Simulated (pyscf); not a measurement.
This saddle point was located with ωB97X-D3(BJ)/def2-SVP in PySCF.

```
Sn
H 1 1.6951
H 1 1.6961 2 118.85
H 1 1.9934 2 110.13 3 136.78
H 4 0.9255 1 89.14 2 -71.98
Br 5 1.8324 4 160.90 1 -1.19
Sn 1 2.7443 2 111.83 3 -130.96
H 7 1.7065 1 109.38 2 -167.27
H 7 1.7065 8 109.22 4 -88.87
H 7 1.7093 8 109.11 9 -119.27
```
Charge 0, spin multiplicity 1.

Surface: singlet, charge 0. Lowest wavenumbers (cm⁻¹): 1031i, 32, 60, 78, 152.

### Question
What reaction is this the transition state of?

### Answer
`[SnH3][SnH3]` + `[BrH]` <-> `[Br][SnH2][SnH3]` + `[H][H]`, a four-centre exchange read from left to right: H–Sn, Br–H broken and Br–Sn, H–H formed. At ωB97M-D3(BJ)/def2-TZVP it lies +28.6 kcal/mol from the left side and +48.1 kcal/mol from the right (each side as separated species at their lowest minima found). This is the saddle that the search found; another between the same sides may lie lower. Elements up to Kr have no core potential and no relativistic terms here. Elements past Kr carry the def2 core potentials, without spin-orbit coupling.
